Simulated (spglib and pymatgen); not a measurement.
Space group Pnma (No. 62); a = 8.351 Å, b = 5.061 Å, c = 10.647 Å, α = β = γ = 90.00°

```tsv
atom	site	symmetry	x	y	z
La	4c	.m.	0.2440	0.7500	0.0593
Cu	4c	.m.	0.3220	0.2500	0.2440
Cu	8d	1	0.0698	0.0007	0.3120
Cu	4c	.m.	0.4207	0.2500	0.0161
Cu	4c	.m.	0.0655	0.2500	0.1083
Sn	4c	.m.	0.1410	0.2500	0.8609
```

Primitive lattice vectors (Å):
```
 8.3509   0.0000   0.0000
 0.0000   5.0609   0.0000
 0.0000   0.0000  10.6466
```

Q: Compute the reciprocal basis b1, b2, b3 (a_i·b_j = 2π δ_ij).

A: rows in 1/Å:
```
0.7524  0.0000  0.0000
0.0000  1.2415  0.0000
0.0000  0.0000  0.5902
```

Zone volume 0.5513 Å⁻³.

Q: Reduce the Γ-centred 4×8×4 Monkhorst–Pack mesh by symmetry and time reversal: how many points are left?

A: 45 of 128.

The structure is the DFT-relaxed one (GGA, GGA+U or r2SCAN) of Materials Project entry mp-1211431. By spglib and pymatgen, symprec 0.01 Å.
